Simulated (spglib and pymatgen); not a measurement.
Simulated powder pattern, Cu Kα1, λ = 1.54056 Å (kinematic, ideal powder, no thermal factors, no anomalous dispersion; the 14 strongest lines at most, above 1 %, up to 2θ = 90°):

| 2θ (°) | I/Imax (%) |
|---|---|
| 11.33 | 21 |
| 12.11 | 32 |
| 13.45 | 28 |
| 15.36 | 18 |
| 18.26 | 100 |
| 20.26 | 18 |
| 20.59 | 19 |
| 28.34 | 17 |
| 31.28 | 52 |
| 31.31 | 50 |
| 31.63 | 43 |
| 33.68 | 67 |
| 34.12 | 62 |
| 34.19 | 62 |

### Question
Which structure gives this pattern?
A. K(InGa)2, I4/mmm (No. 139), a = b = 4.6573 Å, c = 11.6705 Å, α = β = γ = 90.00°
B. K6InAs3, P-1 (No. 2), a = 9.0453 Å, b = 9.1603 Å, c = 19.6641 Å, α = 94.29°, β = 94.81°, γ = 119.45°
C. K3AsSe4, Pnma (No. 62), a = 9.4898 Å, b = 10.9881 Å, c = 9.9091 Å, α = β = γ = 90.00°
D. In2GaAs3, I-4m2 (No. 119), a = b = 4.2804 Å, c = 18.1201 Å, α = β = γ = 90.00°

### Answer
B, K6InAs3, P-1 (No. 2), a = 9.0453 Å, b = 9.1603 Å, c = 19.6641 Å, α = 94.29°, β = 94.81°, γ = 119.45°

Other candidates: In2GaAs3, DFT-relaxed, Materials Project mp-1223859; K3AsSe4, DFT-relaxed, Materials Project mp-1197539; K(InGa)2, DFT-relaxed, Materials Project mp-1211922.

The structure is the DFT-relaxed one (GGA, GGA+U or r2SCAN) of Materials Project entry mp-1226185. Worked out with spglib and pymatgen to 0.01 Å.
